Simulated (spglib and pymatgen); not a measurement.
This cell was written in a non-standard basis with a shifted origin.

```
CELL_PARAMETERS angstrom
      0.00000    -8.07080    23.29658
      4.03540    -4.03540   -11.64829
      4.03540     4.03540   -11.64829
ATOMIC_POSITIONS crystal
  Fe 0.31225 0.31240 0.60924
  Fe 0.39802 0.00407 0.27713
  Fe 0.89802 0.73051 0.55069
  Fe 0.66793 0.95672 0.67628
  Fe 0.08969 0.08984 0.38668
  Fe 0.64180 0.76029 0.93773
  Fe 0.58969 0.45672 0.01980
  Fe 0.16793 0.58984 0.04316
  Fe 0.67158 0.50407 0.32425
  Fe 0.25908 0.78627 0.91175
  Fe 0.08604 0.54249 0.73871
  Fe 0.87881 0.52328 0.53148
  Fe 0.17158 0.23051 0.59781
  Fe 0.37881 0.02328 0.03148
  Fe 0.11582 0.28627 0.12523
  Fe 0.81225 0.23416 0.68748
  Fe 0.61582 0.14301 0.26849
  Fe 0.14180 0.90355 0.79447
  Fe 0.99854 0.40355 0.00795
  Fe 0.58604 0.81605 0.46515
  Fe 0.94537 0.81240 0.37548
  Fe 0.49854 0.26029 0.15121
  Fe 0.35960 0.04249 0.78583
  Fe 0.75908 0.64301 0.05501
  Fe 0.44537 0.73416 0.45372
  Fe 0.85960 0.31605 0.51227
  Hg 0.62881 0.27328 0.78148
  Hg 0.12881 0.77328 0.28148
  Pr 0.22739 0.17470 0.20538
  Pr 0.27333 0.62876 0.42600
  Pr 0.72739 0.00002 0.38006
  Pr 0.40207 0.67470 0.05474
  Pr 0.53023 0.87186 0.85758
  Pr 0.98429 0.91780 0.13696
  Pr 0.48429 0.41780 0.63696
  Pr 0.03023 0.04654 0.68290
  Pr 0.35555 0.37186 0.00822
  Pr 0.77333 0.12876 0.92600
  Pr 0.90207 0.50002 0.22942
  Pr 0.85555 0.54654 0.83354
```

Problem. Find the space group, the conventional cell and the occupied Wyckoff positions.

Solution. Tetragonal, point group 4/mmm, Pearson symbol tI80; the primitive cell holds 40 atoms. Sites, in one of the equivalent choices of origin:

Space group I4/mcm (No. 140); a = 8.0708 Å, b = 8.0708 Å, c = 23.2966 Å, α = 90.00°, β = 90.00°, γ = 90.00°

```csv
atom,site,symmetry,x,y,z
Pr,16l,..m,0.3373,0.1627,0.1859
Pr,8f,4..,0.0000,0.0000,0.1055
Fe,16l,..m,0.3216,0.1784,0.0586
Fe,16k,m..,0.0666,0.2109,0.0000
Fe,16l,..m,0.1132,0.3868,0.0940
Fe,4d,m.mm,0.0000,0.5000,0.0000
Hg,4a,422,0.0000,0.0000,0.2500
```

Coordinates from mp-1198021 of the Materials Project (computed, not measured). Analysis: spglib and pymatgen, 0.01 Å.
